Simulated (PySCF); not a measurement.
Gas-phase reaction: 2 C3H4 (propyne) + 5 H2 ⇌ 6 CH3

Energies from PySCF, thermal terms from the rigid-rotor harmonic-oscillator model, ideal gas at 1 bar. The comparison is the NASA 1993 polynomial table, which mixes measured and estimated data. † marks an energy on the PBE0/def2-TZVP geometry and frequencies; other levels use their own. MP2 freezes the core. Open shells (unrestricted): CH3 (multiplicity 2); the rest are closed-shell singlets. MP2 isn't extrapolated to the basis-set limit.

```csv
level,"ΔH°(298 K), kJ"
table,512.4
HF/def2-TZVP†,?
M06-2X/def2-TZVP†,?
MP2/def2-SVP†,495.2
PBE/def2-TZVP†,484.6
PBE0/def2-QZVP†,404.7
PBE0/def2-TZVP,408.4
r2SCAN/def2-TZVP†,?
LDA/def2-TZVP†,?
ωB97M-V/def2-TZVP†,495.7
```

**Question.** Some entries are withheld; supply them.

**Answer.** 
- HF/def2-TZVP†, ΔH°(298 K), kJ: 85.0
- M06-2X/def2-TZVP†, ΔH°(298 K), kJ: 519.5
- r2SCAN/def2-TZVP†, ΔH°(298 K), kJ: 373.1
- LDA/def2-TZVP†, ΔH°(298 K), kJ: 606.1
